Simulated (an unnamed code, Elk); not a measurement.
# Ni2SO (model structure): optical spectrum from first principles, part 2 of 3

Aim: the dielectric function of Ni2SO (model structure), and the optical constants that follow from it. The structure is a model built here, which may or may not match a known phase. It was built so: 1 of the 2 S atoms of the cell replaced by O in the P6_3/mmc structure of NiS. The cell is first relaxed with the unnamed code.

Elk 11.2.3 (patched build); DFT, PBE, all-electron APW+lo, Dirac cores, scalar-relativistic bands, independent-particle optical response without local fields.

So far: Starting point; Relaxation.

### 3. Ground state

First the ground state: is it a metal or has it a gap?

This step: DFT, PBE, all-electron APW+lo, Dirac cores, scalar-relativistic bands, ground state (Elk 11.2.3 (patched build)).

The input, elk.in:

```
tasks
  0
  120

xctype
  20

nempty
  14

lorbcnd
  .true.

rgkmax
  7.0

spinpol
  .true.

reducebf
  0.5

swidth
  0.0018375

maxscl
  100

epsengy
  1e-05

sppath
  './'

avec
  5.9721554095 0.0000000000 0.0000000000
  -2.9860777047 5.1720383000 0.0000000000
  0.0000000000 0.0000000000 9.6831972323

atoms
  3
  'Ni.in'
  2
  0.0000000000 0.0000000000 0.5055868600   0.000 0.000 1.000
  0.0000000000 0.0000000000 0.9944131400   0.000 0.000 1.000
  'S.in'
  1
  0.3333333333 0.6666666667 0.2500000000   0.000 0.000 0.000
  'O.in'
  1
  0.6666666667 0.3333333333 0.7500000000   0.000 0.000 0.000

ngridk
  7 7 4
```

On the command line:

```console
$ OMP_NUM_THREADS=2 elk
```

Numbers of over 12 decimals in the logs are rounded to 6 here.

Log:

```text
┌─────────────────────────┐
│ Elk code version 11.2.3 │
└─────────────────────────┘

All units are atomic (Hartree, Bohr, etc.)

┌─────────────────────────────────────────────────┐
│ Ground-state run starting from atomic densities │
└─────────────────────────────────────────────────┘

Lattice vectors :
   5.972155410       0.000000000       0.000000000
  -2.986077705       5.172038300       0.000000000
   0.000000000       0.000000000       9.683197232

Reciprocal lattice vectors :
   1.052080007      0.6074186754      -0.000000000
   0.000000000       1.214837351       0.000000000
   0.000000000      -0.000000000      0.6488750726

Unit cell volume      :    299.0966926
Brillouin zone volume :   0.8293311814

Muffin-tin inner radius fraction :   0.1000000000E-01

Nuclei treated as point charges

Species : 1 (Ni)
 parameters loaded from : Ni.in
 name : nickel
 nuclear charge    :   -28.00000000
 electronic charge :    28.00000000
 atomic mass :    106991.5231
 muffin-tin radius :    2.188325369
 number of radial points in muffin-tin :    993
 inner part over the whole radius :   0.9902468715E-02
 number on inner part of muffin-tin    :    699
 approximate nuclear radius :   0.7325707712E-04
 number of mesh points to nuclear radius :    337
 atomic positions (lattice), magnetic fields (Cartesian) :
  1 :   0.66666667  0.33333333  0.25558686    0.00000000  0.00000000  1.00000000
  2 :   0.66666667  0.33333333  0.74441314    0.00000000  0.00000000  1.00000000

Species : 2 (S)
 parameters loaded from : S.in
 name : sulphur
 nuclear charge    :   -16.00000000
 electronic charge :    16.00000000
 atomic mass :    58450.91931
 muffin-tin radius :    2.005964921
 number of radial points in muffin-tin :    793
 inner part over the whole radius :   0.9976629390E-02
 number on inner part of muffin-tin    :    553
 approximate nuclear radius :   0.6195814986E-04
 number of mesh points to nuclear radius :    252
 atomic positions (lattice), magnetic fields (Cartesian) :
  1 :   0.00000000  0.00000000  0.00000000    0.00000000  0.00000000  0.00000000

Species : 3 (O)
 parameters loaded from : O.in
 name : oxygen
 nuclear charge    :   -8.000000000
 electronic charge :    8.000000000
 atomic mass :    29165.12205
 muffin-tin radius :    1.800000000
 number of radial points in muffin-tin :    593
 inner part over the whole radius :   0.9958443124E-02
 number on inner part of muffin-tin    :    408
 approximate nuclear radius :   0.5115538663E-04
 number of mesh points to nuclear radius :    173
 atomic positions (lattice), magnetic fields (Cartesian) :
  1 :   0.33333333  0.66666667  0.50000000    0.00000000  0.00000000  0.00000000

Total number of atoms per unit cell :    4
Total muffin-tin volume :    146.0319390
 ratio of muffin-tin to unit cell volume :   0.4882432422

Spin treatment :
 spin-polarised
 global magnetic field (Cartesian) :    0.000000000       0.000000000       0.000000000
 collinear magnetisation in z-direction

Number of Bravais lattice symmetries :   24
Number of crystal symmetries         :   12
Crystal has no inversion symmetry
Complex Hermitian eigensolver will be used

k-point grid :      7     7     4
k-point offset :    0.000000000       0.000000000       0.000000000
k-point set is reduced with full crystal symmetry group
Total number of k-points :       36

Muffin-tin radius times maximum |G+k| :    7.000000000
 using average radius
Maximum |G+k| for APW functions       :    3.421888693
Maximum (1/2)|G+k|²                   :    5.854661112
Maximum |G| for potential and density :    12.00000000
Constant for pseudocharge density :    7
 order of it for each species :   14  14  14
 order of it for pair densities of each species (exact exchange by exxq0 0: 14) :   11   9   6
Radial integration step length :    1

G-vector grid sizes :     24    24    40
Number of G-vectors :     8761

Maximum angular momentum used for
 APW functions            :    8
 outer part of muffin-tin :    6
 inner part of muffin-tin :    2

Total nuclear charge    :   -80.00000000
Total core charge       :    36.00000000
Total valence charge    :    44.00000000
Total excess charge     :    0.000000000
Total electronic charge :    80.00000000

Effective Wigner radius, rₛ :   0.9628183043

Number of empty states         :     56
Total number of valence states :    158
Total number of core states    :     36

Conduction state local-orbitals added automatically
Third-order local-orbitals added for an l without core states : F
Total number of local-orbitals :    240

Exchange-correlation functional :     20     0     0
 Perdew-Burke-Ernzerhof, Phys. Rev. Lett. 77, 3865 (1996)
 gradient requirement :    1
 generalised gradient approximation (GGA)

Smearing type :    3
 Fermi-Dirac
Smearing width :   0.1837500000E-02
Effective electronic temperature (K) :    580.2366081

Mixing type :    3
 Broyden mixing, J. Phys. A: Math. Gen. 17, L317 (1984)

Kohn-Sham potential initialised from atomic data

┌──────────────────────────────┐
│ Self-consistent loop started │
└──────────────────────────────┘

┌─────────────────┐
│ Loop number : 1 │
└─────────────────┘

Energies :
 Fermi                       :     0.154627
 sum of occupied eigenvalues :     -2018.0252905736
 electron kinetic            :      3568.1253917822
 core electron kinetic       :      3219.2386037072
 Coulomb                     :     -6923.0610916000
 Coulomb potential           :     -5364.4084566296
 nuclear-nuclear             :     -590.47534587363
 electron-nuclear            :     -7319.5283074341
 Hartree                     :      986.94256170779
 Madelung                    :     -4240.8568632852
 xc potential                :     -221.55875792208
 xc effective B-field        :    -0.97194619407835E-01
 external B-field            :      0.000000
 exchange                    :     -158.12124457726
 correlation                 :     -3.597591
 electron entropic           :    -0.13771987054249E-02
 total energy                :     -3516.6559129855
 (external B-field energy excluded from total)

Density of states at Fermi energy :    123.2678950
 (states/Hartree/unit cell)

Estimated indirect band gap :   0.3212731378E-03
 from k-point 8 to k-point 12
Estimated direct band gap   :   0.3569666856E-02
 at k-point 18

Charges :
 core                        :    36.00000000
 valence                     :    44.00000000
 interstitial                :    4.724620064
 muffin-tins (core leakage)
  species : 1 (Ni)
   atom 1                    :    26.68183225     (  0.8411176584E-03)
   atom 2                    :    26.68183225     (  0.8411176584E-03)
  species : 2 (S)
   atom 1                    :    13.91706772     (  0.2619720329E-03)
[...]
error                       :   0.3852241129E-02

Moments :
 interstitial                :   0.1860578573E-01
 muffin-tins
  species : 1 (Ni)
   atom 1                    :   -1.386019249
   atom 2                    :   -1.386019249
  species : 2 (S)
   atom 1                    :  -0.9962089898E-01
  species : 3 (O)
   atom 1                    :  -0.1316942899
 total in muffin-tins        :   -3.003353688
 total moment                :   -2.984747902

┌─────────────────┐
│ Loop number : 2 │
└─────────────────┘

Energies :
 Fermi                       :     0.155730
 sum of occupied eigenvalues :     -2017.9145369513
 electron kinetic            :      3564.4747123847
 core electron kinetic       :      3217.3456813251
 Coulomb                     :     -6923.0138149044
 Coulomb potential           :     -5364.3796925518
 nuclear-nuclear             :     -590.47534587363
 electron-nuclear            :     -7319.4600549701
 Hartree                     :      986.92158593939
 Madelung                    :     -4240.8239686285
 xc potential                :     -217.92664886752
 xc effective B-field        :    -0.97154214673464E-01
 external B-field            :      0.000000
 exchange                    :     -158.11253089335
 correlation                 :     -3.597737
 electron entropic           :    -0.13772162569355E-02
 total energy                :     -3520.2507476245
 (external B-field energy excluded from total)

Density of states at Fermi energy :    123.1765994
 (states/Hartree/unit cell)

Estimated indirect band gap :   0.3059987779E-03
 from k-point 25 to k-point 12
Estimated direct band gap   :   0.3509573491E-02
 at k-point 18

Charges :
 core                        :    36.00000000
 valence                     :    44.00000000
 interstitial                :    4.730655204
 muffin-tins (core leakage)
  species : 1 (Ni)
   atom 1                    :    26.68347540     (  0.8412755752E-03)
   atom 2                    :    26.68347540     (  0.8412755752E-03)
  species : 2 (S)
   atom 1                    :    13.92388959     (  0.2618520830E-03)
  species : 3 (O)
   atom 1                    :    7.978504403     ( -0.2729035358E-06)
 total in muffin-tins        :    75.26934480
 total calculated charge     :    79.99614824
 total charge                :    80.00000000
 error                       :   0.3851755872E-02

Moments :
 interstitial                :   0.1770811109E-01
 muffin-tins
  species : 1 (Ni)
   atom 1                    :   -1.384663282
   atom 2                    :   -1.384663282
  species : 2 (S)
   atom 1                    :  -0.1010776558
  species : 3 (O)
   atom 1                    :  -0.1354136193
 total in muffin-tins        :   -3.005817839
 total moment                :   -2.988109728

RMS change in Kohn-Sham potential (target) :    3.814190244     (  0.1000000000E-05)
Absolute change in total energy (target)   :    3.594834639     (  0.1000000000E-04)

[... 54 loops left out ...]

┌──────────────────┐
│ Loop number : 57 │
└──────────────────┘

Energies :
 Fermi                       :     0.291719
 sum of occupied eigenvalues :     -2006.0871507235
 electron kinetic            :      3566.1703025354
 core electron kinetic       :      3219.0504936301
 Coulomb                     :     -6920.8398490317
 Coulomb potential           :     -5362.8136481747
 nuclear-nuclear             :     -590.47534587363
 electron-nuclear            :     -7316.6827641754
 Hartree                     :      986.31826101735
 Madelung                    :     -4239.4330249443
 xc potential                :     -209.44380508406
 xc effective B-field        :    -0.62419126054801E-10
 external B-field            :      0.000000
 exchange                    :     -157.81176418359
 correlation                 :     -3.604802
 electron entropic           :    -0.61234198236898E-03
 total energy                :     -3516.0867249083
 (external B-field energy excluded from total)

Density of states at Fermi energy :    50.26695578
 (states/Hartree/unit cell)

Estimated indirect band gap :   0.2318350386E-02
 from k-point 32 to k-point 8
Estimated direct band gap   :   0.9594622487E-02
 at k-point 29

Charges :
 core                        :    36.00000000
 valence                     :    44.00000000
 interstitial                :    4.832063235
 muffin-tins (core leakage)
  species : 1 (Ni)
   atom 1                    :    26.80250883     (  0.8605876447E-03)
   atom 2                    :    26.80250883     (  0.8605876447E-03)
  species : 2 (S)
   atom 1                    :    14.01880248     (  0.2555804935E-03)
  species : 3 (O)
   atom 1                    :    7.544116632     ( -0.2726696882E-06)
 total in muffin-tins        :    75.16793676
 total calculated charge     :    79.99605636
 total charge                :    80.00000000
 error                       :   0.3943639516E-02

Moments :
 interstitial                :   0.7600357737E-06
 muffin-tins
  species : 1 (Ni)
   atom 1                    :  -0.3152484155E-04
   atom 2                    :  -0.3152484155E-04
  species : 2 (S)
   atom 1                    :   0.2069442688E-06
  species : 3 (O)
   atom 1                    :   0.4486819782E-05
 total in muffin-tins        :  -0.5835591905E-04
 total moment                :  -0.5759588327E-04

RMS change in Kohn-Sham potential (target) :   0.3814773398E-06 (  0.1000000000E-05)
Absolute change in total energy (target)   :   0.2576206498E-05 (  0.1000000000E-04)

Convergence targets achieved

┌──────────────────┐
│ Loop number : 58 │
└──────────────────┘

Energies :
 Fermi                       :     0.291719
 sum of occupied eigenvalues :     -2006.0871506192
 electron kinetic            :      3566.1703023512
 core electron kinetic       :      3219.0504937140
 Coulomb                     :     -6920.8398486956
 Coulomb potential           :     -5362.8136484355
 nuclear-nuclear             :     -590.47534587363
 electron-nuclear            :     -7316.6827632420
 Hartree                     :      986.31826042004
 Madelung                    :     -4239.4330244779
 xc potential                :     -209.44380453470
 xc effective B-field        :    -0.61912121849459E-10
 external B-field            :      0.000000
 exchange                    :     -157.81176415206
 correlation                 :     -3.604802
 electron entropic           :    -0.61234198696029E-03
 total energy                :     -3516.0867247247
 (external B-field energy excluded from total)

Density of states at Fermi energy :    50.26695605
 (states/Hartree/unit cell)

Estimated indirect band gap :   0.2318358607E-02
 from k-point 32 to k-point 8
Estimated direct band gap   :   0.9594631657E-02
 at k-point 29

Charges :
 core                        :    36.00000000
 valence                     :    44.00000000
 interstitial                :    4.832063245
 muffin-tins (core leakage)
  species : 1 (Ni)
   atom 1                    :    26.80250881     (  0.8605876461E-03)
   atom 2                    :    26.80250881     (  0.8605876461E-03)
  species : 2 (S)
   atom 1                    :    14.01880250     (  0.2555804935E-03)
  species : 3 (O)
   atom 1                    :    7.544116634     ( -0.2726692432E-06)
 total in muffin-tins        :    75.16793676
 total calculated charge     :    79.99605636
 total charge                :    80.00000000
 error                       :   0.3943639519E-02

Moments :
 interstitial                :   0.7597435753E-06
 muffin-tins
  species : 1 (Ni)
   atom 1                    :  -0.3139336338E-04
   atom 2                    :  -0.3139336338E-04
  species : 2 (S)
   atom 1                    :   0.2055964550E-06
  species : 3 (O)
   atom 1                    :   0.4457942025E-05
 total in muffin-tins        :  -0.5812318828E-04
 total moment                :  -0.5736344471E-04

┌──────────────────────────────┐
│ Self-consistent loop stopped │
└──────────────────────────────┘

Warning : core states of species 1 leak from the muffin-tin :   0.8605876461E-03

Warning : core states of species 2 leak from the muffin-tin :   0.2555804935E-03

Wrote STATE.OUT
```

Read-outs, printed or worked out from the files:

- total energy: -3516 Ha
- Fermi energy: 7.938 eV
- DOS at the Fermi level: 1.847 states/eV/cell
- total moment: -5.74e-5 μB

There are states at the Fermi level within the smearing, so the occupations stay smeared and the carriers get a Drude term.

(Continued in part 3 of 3.)

[Machine, clock and banner lines and Python warnings are left out of the logs.]

[Logs are printed without paths, hosts, clocks, repeated set-up lines and the standing remarks that a program may print on its own settings, such as how far it seeks lower states.]

[Hosts, paths, dates, database ids (printed as entryN), source tags and the programs' standing remarks are cut or masked in the printed files.]
